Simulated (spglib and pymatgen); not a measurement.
Given:

```cif
data_H6Al2LiMn3O12
_chemical_formula_sum 'Li1 Mn3 Al2 H6 O12'
_space_group_name_H-M_alt 'P 1'
_space_group_IT_number 1
_cell_length_a 5.11898
_cell_length_b 5.11898
_cell_length_c 9.70022
_cell_angle_alpha 95.421
_cell_angle_beta 95.421
_cell_angle_gamma 119.148
loop_
_space_group_symop_operation_xyz
  'x, y, z'
loop_
_atom_site_label
_atom_site_type_symbol
_atom_site_fract_x
_atom_site_fract_y
_atom_site_fract_z
_atom_site_occupancy
Li1 Li 0.50000 0.50000 0.50000 1
Mn1 Mn 0.00000 0.00000 0.00000 1
Mn2 Mn 0.33520 0.66480 0.00000 1
Mn3 Mn 0.66480 0.33520 0.00000 1
Al1 Al 0.83320 0.16680 0.50000 1
Al2 Al 0.16680 0.83320 0.50000 1
H1 H 0.22500 0.22500 0.70690 1
H2 H 0.77500 0.77500 0.29310 1
H3 H 0.57000 0.91880 0.70660 1
H4 H 0.43000 0.08120 0.29340 1
H5 H 0.08120 0.43000 0.29340 1
H6 H 0.91880 0.57000 0.70660 1
O1 O 0.17030 0.17030 0.60420 1
O2 O 0.82970 0.82970 0.39580 1
O3 O 0.32610 0.32610 0.89120 1
O4 O 0.67390 0.67390 0.10880 1
O5 O 0.53640 0.89920 0.60380 1
O6 O 0.46360 0.10080 0.39620 1
O7 O 0.10080 0.46360 0.39620 1
O8 O 0.89920 0.53640 0.60380 1
O9 O 0.62590 0.96250 0.89890 1
O10 O 0.37410 0.03750 0.10110 1
O11 O 0.03750 0.37410 0.10110 1
O12 O 0.96250 0.62590 0.89890 1
```

**Question.** Find the space group, the conventional cell and the occupied Wyckoff positions.

**Answer.** Monoclinic, point group 2/m, Pearson symbol mS48; the primitive cell holds 24 atoms. Sites, in one of the equivalent choices of origin:

Space group C2/m (No. 12); a = 5.1848 Å, b = 8.8280 Å, c = 9.7002 Å, α = γ = 90.00°, β = 100.75°

```tsv
atom	site	symmetry	x	y	z
Li	2d	2/m	0.0000	0.5000	0.5000
Mn	2a	2/m	0.0000	0.0000	0.0000
Mn	4g	2	0.0000	0.3352	0.0000
Al	4h	2	0.5000	0.3332	0.5000
H	4i	m	0.2250	0.0000	0.7069
H	8j	1	0.2556	0.1744	0.2934
O	4i	m	0.1703	0.0000	0.6042
O	4i	m	0.1739	0.5000	0.1088
O	8j	1	0.2822	0.1814	0.3962
O	8j	1	0.2058	0.1683	0.1011
```

Coordinates from mp-690617 of the Materials Project (computed, not measured). (spglib and pymatgen; tolerance 0.01 Å.)
